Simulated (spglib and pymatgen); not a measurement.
Total pair distribution g(r) of the ideal crystal, all pairs weighted alike, broadened by a Gaussian of σ = 0.08 Å:

(r (Å), g(r)): (2.2, 0.00); (2.3, 0.13); (2.4, 1.33); (2.5, 3.59); (2.6, 3.15); (2.7, 2.06); (2.8, 2.26); (2.9, 1.54); (3.0, 1.64); (3.1, 2.18); (3.2, 1.60); (3.3, 0.42); (3.4, 0.03); (3.5, 0.08); (3.6, 0.43); (3.7, 0.55); (3.8, 0.21); (3.9, 0.05); (4.0, 0.14); (4.1, 0.28); (4.2, 0.71); (4.3, 1.82); (4.4, 2.22); (4.5, 1.42); (4.6, 0.40); (4.7, 0.40); (4.8, 1.64); (4.9, 2.38); (5.0, 1.71); (5.1, 1.44); (5.2, 1.58); (5.3, 0.53); (5.4, 0.04); (5.5, 0.07); (5.6, 0.50); (5.7, 1.30); (5.8, 1.35); (5.9, 0.72); (6.0, 0.48)

Which structure gives this pair distribution?
A. Gd3(GaNi3)2, Im-3m (No. 229), a = b = c = 8.9338 Å, α = β = γ = 90.00°
B. Dy4Ga12Ni, Im-3m (No. 229), a = b = c = 8.4969 Å, α = β = γ = 90.00°
C. Gd(Ni2B)6, R-3m, hexagonal axes (No. 166), a = b = 9.5185 Å, c = 7.3910 Å, α = β = 90.00°, γ = 120.00°
D. Lu6GaNi2, Immm (No. 71), a = 9.0478 Å, b = 9.2654 Å, c = 9.5970 Å, α = β = γ = 90.00°

A, Gd3(GaNi3)2, Im-3m (No. 229), a = b = c = 8.9338 Å, α = β = γ = 90.00°

Other candidates: Lu6GaNi2, DFT-relaxed, Materials Project mp-1105906; Gd(Ni2B)6, DFT-relaxed, Materials Project mp-1106171; Dy4Ga12Ni, DFT-relaxed, Materials Project mp-1189966.

The structure is the DFT-relaxed one (GGA, GGA+U or r2SCAN) of Materials Project entry mp-1191116. Analysis: spglib and pymatgen, 0.01 Å.
